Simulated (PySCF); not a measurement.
Gas-phase reaction: 2 SnI2 + 2 H = SnI4 + SnH2

Method: PySCF energies plus ideal-gas RRHO corrections (1 bar). † marks an energy on the PBE0/def2-TZVP geometry and frequencies; other levels use their own. Open shells (unrestricted): H (multiplicity 2); the rest are closed-shell singlets. B3LYP is the form with VWN-RPA correlation. I, Sn: scalar-relativistic def2 core potential, no spin-orbit coupling. SnH2: computed as isolated molecules; such fragments, hydroxides, amides, oligomers or adducts are transient or little studied in the gas. The harmonic model lacks anharmonicity and excited electronic states, which grow with temperature; levels with a mode under 35 cm⁻¹ are left out. Soft modes under 120 cm⁻¹ make the harmonic entropy rough for SnI2, SnI4.

```json
[
 {"level": "B3LYP/def2-TZVP†", "ΔE electronic, kJ": "-280", "ΔH°(298 K), kJ": "-259", "ΔS°(298 K), J/K": "-242", "ΔG°(1000 K), kJ": "-12"},
 {"level": "M06-2X/def2-TZVP†", "ΔE electronic, kJ": "-305", "ΔH°(298 K), kJ": "-284", "ΔS°(298 K), J/K": "-242", "ΔG°(1000 K), kJ": "-37"},
 {"level": "PBE/def2-SVP", "ΔE electronic, kJ": "-257", "ΔH°(298 K), kJ": "-237", "ΔS°(298 K), J/K": "-240", "ΔG°(1000 K), kJ": "7"},
 {"level": "PBE/def2-TZVP†", "ΔE electronic, kJ": "-263", "ΔH°(298 K), kJ": "-242", "ΔS°(298 K), J/K": "-242", "ΔG°(1000 K), kJ": "5"},
 {"level": "PBE0/def2-QZVP†", "ΔE electronic, kJ": "-288", "ΔH°(298 K), kJ": "-268", "ΔS°(298 K), J/K": "-242", "ΔG°(1000 K), kJ": "-21"},
 {"level": "PBE0/def2-SVP†", "ΔE electronic, kJ": "-279", "ΔH°(298 K), kJ": "-258", "ΔS°(298 K), J/K": "-242", "ΔG°(1000 K), kJ": "-11"},
 {"level": "PBE0/def2-TZVP", "ΔE electronic, kJ": "-286", "ΔH°(298 K), kJ": "-266", "ΔS°(298 K), J/K": "-242", "ΔG°(1000 K), kJ": "-19"},
 {"level": "LDA/def2-TZVP†", "ΔE electronic, kJ": "-333", "ΔH°(298 K), kJ": "-312", "ΔS°(298 K), J/K": "-242", "ΔG°(1000 K), kJ": "-66"},
 {"level": "ωB97M-V/def2-TZVP†", "ΔE electronic, kJ": "-327", "ΔH°(298 K), kJ": "-306", "ΔS°(298 K), J/K": "-242", "ΔG°(1000 K), kJ": "-59"},
 {"level": "ωB97X-V/def2-TZVP†", "ΔE electronic, kJ": "-334", "ΔH°(298 K), kJ": "-313", "ΔS°(298 K), J/K": "-242", "ΔG°(1000 K), kJ": "-66"}
]
```
ΔH° is lowest at ωB97X-V/def2-TZVP† and highest at PBE/def2-SVP. No reference value is set beside these.
